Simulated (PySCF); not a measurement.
Gas-phase reaction: 2 InCl + 2 C4H10 (isobutane) + C2Cl4 → 2 InCl3 + 5 C2H4

Computed with PySCF and rigid-rotor harmonic-oscillator thermochemistry at 1 bar. † marks an energy on the PBE0/def2-TZVP geometry and frequencies; other levels use their own. MP2 freezes the core. All species are closed-shell singlets. B3LYP is the form with VWN-RPA correlation. In: scalar-relativistic def2 core potential, no spin-orbit coupling. MP2 isn't extrapolated to the basis-set limit; its ΔH°(298 K) is -26.9 kJ in def2-SVP and 14.2 kJ in def2-TZVPP. The harmonic model lacks anharmonicity and excited electronic states, which grow with temperature; levels with a mode under 35 cm⁻¹ are left out. Internal rotation in C4H10 (isobutane) is treated as a harmonic vibration of one conformer, which makes the entropy rough. Soft modes under 120 cm⁻¹ make the harmonic entropy rough for C2Cl4, InCl3.

```json
[
 {"level": "B3LYP/def2-TZVP†", "ΔE electronic, kJ": "-28", "ΔH°(298 K), kJ": "-60", "ΔS°(298 K), J/K": "354", "ΔG°(800 K), kJ": "-343"},
 {"level": "BLYP/def2-TZVP†", "ΔE electronic, kJ": "-40", "ΔH°(298 K), kJ": "-73", "ΔS°(298 K), J/K": "354", "ΔG°(800 K), kJ": "-356"},
 {"level": "MP2/def2-TZVPP†", "ΔE electronic, kJ": "47", "ΔH°(298 K), kJ": "14", "ΔS°(298 K), J/K": "354", "ΔG°(800 K), kJ": "-269"},
 {"level": "PBE/def2-SVP", "ΔE electronic, kJ": "108", "ΔH°(298 K), kJ": "76", "ΔS°(298 K), J/K": "357", "ΔG°(800 K), kJ": "-210"},
 {"level": "PBE/def2-TZVP†", "ΔE electronic, kJ": "65", "ΔH°(298 K), kJ": "33", "ΔS°(298 K), J/K": "354", "ΔG°(800 K), kJ": "-250"},
 {"level": "r2SCAN/def2-TZVP†", "ΔE electronic, kJ": "21", "ΔH°(298 K), kJ": "-11", "ΔS°(298 K), J/K": "354", "ΔG°(800 K), kJ": "-294"},
 {"level": "LDA/def2-TZVP†", "ΔE electronic, kJ": "219", "ΔH°(298 K), kJ": "187", "ΔS°(298 K), J/K": "354", "ΔG°(800 K), kJ": "-96"},
 {"level": "ωB97M-V/def2-TZVP†", "ΔE electronic, kJ": "0", "ΔH°(298 K), kJ": "-32", "ΔS°(298 K), J/K": "354", "ΔG°(800 K), kJ": "-315"},
 {"level": "ωB97X-V/def2-TZVP†", "ΔE electronic, kJ": "17", "ΔH°(298 K), kJ": "-15", "ΔS°(298 K), J/K": "354", "ΔG°(800 K), kJ": "-298"}
]
```
ΔH° is lowest at BLYP/def2-TZVP† and highest at LDA/def2-TZVP†. No reference value is set beside these.
